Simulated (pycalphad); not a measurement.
Source of the numbers: pycalphad with the COST 507 light-alloy database (1999); pressure 1 atm. The database dates from 1999; later assessments differ in places, in temperatures and in the compounds included. Kinetics are ignored, which matters at the lower temperatures.

Molar enthalpy of Al-71.7Ti (at.%) in equilibrium (SER reference):

```
T (K)  H (kJ/mol)    phases
-----  ----------  --------
2600        74.31    LIQUID
2480        69.25    LIQUID
2360        64.18    LIQUID
2240        59.12    LIQUID
2120        54.06    LIQUID
2040        50.69    LIQUID
2000        49.00    LIQUID
1960        32.02    BCC_A2
1920        30.57    BCC_A2
1880        29.15    BCC_A2
1760        24.97    BCC_A2
1640        20.95    BCC_A2
1520        17.04    BCC_A2
1400         5.93  ALM_D019
1280         1.37  ALM_D019
1160        -2.99  ALM_D019
1040        -7.18  ALM_D019
920        -11.21  ALM_D019
800        -15.05  ALM_D019
680        -18.70  ALM_D019
560        -22.18  ALM_D019
```

Cooling from 2000 K to 1960 K, across the freezing range, releases 17.0 kJ/mol, or 405 J/g. The slope is 42 J/(mol K) in the liquid and 36 J/(mol K) just below the solidus, where it includes any heat of precipitation. Liquidus 1977 K, solidus 1970 K. Changes were sought between steps of 40 K, so a narrower field can be missed.

Database names, with the compositions (at.%) that they take in these runs: ALM_D019: Ti 72 Al 28. BCC_A2 is bcc.
